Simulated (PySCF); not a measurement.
Input file for PySCF: R-B3LYP/6-311+G** on C3H6O (SMILES CCC=O), a point of a torsion scan.

```python
from pyscf import gto, scf, dft, mp
from pyscf.data.elements import chemcore

mol = gto.M(
    atom='''
    C    -1.15305939   -0.25717426    0.06962378
    C     0.12162098    0.57081682   -0.07307899
    C     1.35663440   -0.28627123    0.00145424
    O     1.47484591   -1.36968503   -0.49551216
    H    -1.21808054   -0.67870264    1.06985758
    H    -2.03081399    0.35889942   -0.10667932
    H    -1.14497280   -1.07407791   -0.64734522
    H     0.13787039    1.05260188   -1.05551220
    H     0.16513963    1.35358629    0.68517535
    H     2.20544743    0.18609427    0.53698724
    ''',
    basis='6-311+g**',
    charge=0, spin=0, verbose=3, max_memory=1800)
mf = dft.RKS(mol, xc='b3lyp')
mf.conv_tol = 1e-8
mf.max_cycle = 100
mf.kernel()
if not mf.converged:
    mf = mf.newton().run(mf.mo_coeff, mf.mo_occ)
```

Give the final energy of this run.

-193.2043 hartree.
